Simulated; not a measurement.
Input:

Input for the program:
```yaml
crystal:
  periodic: [false, false, false]
  atoms:
    - {symbol: Na, position_ang: [-0.00000000, -0.00000000, -0.16939466]}
    - {symbol: H, position_ang: [0.00000000, 0.00000000, 1.86334128]}
basis:
  gaussian:
    orbitals: def2-TZVP
hamiltonian:
  xc: b3lyp
  dispersion: d3bj
total_charge: -1
magnetization: {spin_polarized: true, initial_magnetization: 1}
phonons: {temperatures: {t_min: 298.15, t_max: 298.15, t_step: 100}}
```

Q: Predict the final energy.

A: -162.87836 Eh (B3LYP-D3(BJ)/def2-TZVP). The basis has 38 functions.
